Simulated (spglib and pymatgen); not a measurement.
An unreduced description of a crystal follows.

```yaml
crystal:
  lattice:
    - [6.23394, 0.00000, -11.12551]
    - [6.23394, 7.09983, 0.00000]
    - [6.23394, 0.00000, 0.00000]
  atoms:
    - { symbol: O, position: [0.02728, 0.03974, 0.41489] }
    - { symbol: O, position: [0.17817, 0.19762, 0.78624] }
    - { symbol: O, position: [0.59722, 0.53974, 0.80491] }
    - { symbol: O, position: [0.59722, 0.03974, 0.84495] }
    - { symbol: O, position: [0.52728, 0.89028, 0.52431] }
    - { symbol: O, position: [0.94633, 0.23240, 0.98330] }
    - { symbol: O, position: [0.09722, 0.39028, 0.99441] }
    - { symbol: O, position: [0.67817, 0.73240, 0.85118] }
    - { symbol: O, position: [0.44633, 0.69762, 0.11780] }
    - { symbol: O, position: [0.17817, 0.69762, 0.38596] }
    - { symbol: O, position: [0.52728, 0.39028, 0.56435] }
    - { symbol: O, position: [0.94633, 0.73240, 0.58302] }
    - { symbol: O, position: [0.09722, 0.89028, 0.95437] }
    - { symbol: O, position: [0.44633, 0.19762, 0.51808] }
    - { symbol: O, position: [0.67817, 0.23240, 0.25146] }
    - { symbol: O, position: [0.02728, 0.53974, 0.37485] }
    - { symbol: Si, position: [0.06225, 0.21501, 0.04810] }
    - { symbol: Si, position: [0.56225, 0.71501, 0.82116] }
    - { symbol: Si, position: [0.06225, 0.71501, 0.32116] }
    - { symbol: Si, position: [0.56225, 0.21501, 0.54810] }
    - { symbol: Sm, position: [0.56225, 0.71501, 0.32240] }
    - { symbol: Sm, position: [0.31225, 0.42868, 0.58291] }
    - { symbol: Sm, position: [0.81225, 0.50134, 0.78635] }
    - { symbol: Sm, position: [0.31225, 0.92868, 0.85901] }
    - { symbol: Sm, position: [0.06225, 0.21501, 0.54686] }
    - { symbol: Sm, position: [0.06225, 0.71501, 0.82240] }
    - { symbol: Sm, position: [0.56225, 0.21501, 0.04686] }
    - { symbol: Sm, position: [0.81225, 0.00134, 0.51025] }
    - { symbol: Te, position: [0.31225, 0.04848, 0.25515] }
    - { symbol: Te, position: [0.31225, 0.54848, 0.94717] }
    - { symbol: Te, position: [0.81225, 0.38154, 0.42209] }
    - { symbol: Te, position: [0.81225, 0.88154, 0.11411] }
```

**Question.** Reduce this cell to its standard setting and name the space group.

**Answer.** Orthorhombic, point group mmm, Pearson symbol oP32; the primitive cell holds 32 atoms. Sites, in one of the equivalent choices of origin:

Space group Pbcm (No. 57); a = 6.2339 Å, b = 7.0998 Å, c = 11.1255 Å, α = 90.00°, β = 90.00°, γ = 90.00°

```json
[
 {"atom": "Sm", "site": "4c", "symmetry": "2..", "x": "0.6122", "y": "0.2500", "z": "0.0000"},
 {"atom": "Sm", "site": "4d", "symmetry": "..m", "x": "0.1119", "y": "0.0363", "z": "0.2500"},
 {"atom": "Si", "site": "4c", "symmetry": "2..", "x": "0.1135", "y": "0.2500", "z": "0.0000"},
 {"atom": "Te", "site": "4d", "symmetry": "..m", "x": "0.4040", "y": "0.4165", "z": "0.2500"},
 {"atom": "O", "site": "8e", "symmetry": "1", "x": "0.2700", "y": "0.0747", "z": "0.0350"},
 {"atom": "O", "site": "8e", "symmetry": "1", "x": "0.0499", "y": "0.7674", "z": "0.1159"}
]
```

Structure: Materials Project mp-6055, relaxed with DFT. Analysis: spglib and pymatgen, 0.01 Å.
